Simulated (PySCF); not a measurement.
Gas-phase reaction: GaBr3 + Ga2H6 = 3 H2 + 3 GaBr

Computed with PySCF and rigid-rotor harmonic-oscillator thermochemistry at 1 bar. † marks an energy on the PBE0/def2-TZVP geometry and frequencies; other levels use their own. CCSD(T) freezes the core. 6-31G* has spherical d functions here. All species are closed-shell singlets. B3LYP is the form with VWN-RPA correlation. Br, Ga: all electrons, no relativistic terms. Ga2H6: computed as isolated molecules; such fragments, hydroxides, amides, oligomers or adducts are transient or little studied in the gas. CCSD(T) isn't extrapolated to the basis-set limit; its ΔH°(298 K) is 112.2 kJ in def2-SVP and 124.2 kJ in def2-TZVPP. The harmonic model lacks anharmonicity and excited electronic states, which grow with temperature; levels with a mode under 35 cm⁻¹ are left out. Soft modes under 120 cm⁻¹ make the harmonic entropy rough for GaBr3.

ΔH° and ΔS° at 298 K: B3LYP/6-31G* -41 kJ, 487 J/K; B3LYP/def2-TZVP† -10 kJ, 489 J/K; BLYP/def2-TZVP† -70 kJ, 489 J/K; CCSD(T)/def2-TZVPP† 124 kJ, 489 J/K.

Q: With the heat capacities included, give log10 K (1 bar) at 500, 600, 1000, 1200, 2500 K from B3LYP/6-31G*, B3LYP/def2-TZVP†, BLYP/def2-TZVP†, CCSD(T)/def2-TZVPP†.

A: 
```csv
T (K),B3LYP/6-31G*,B3LYP/def2-TZVP†,BLYP/def2-TZVP†,CCSD(T)/def2-TZVPP†
500,29.8,26.7,33.0,12.7
600,29.2,26.6,31.8,14.9
1000,27.7,26.3,29.4,19.3
1200,27.2,26.1,28.7,20.3
2500,25.5,25.1,26.3,22.3
```
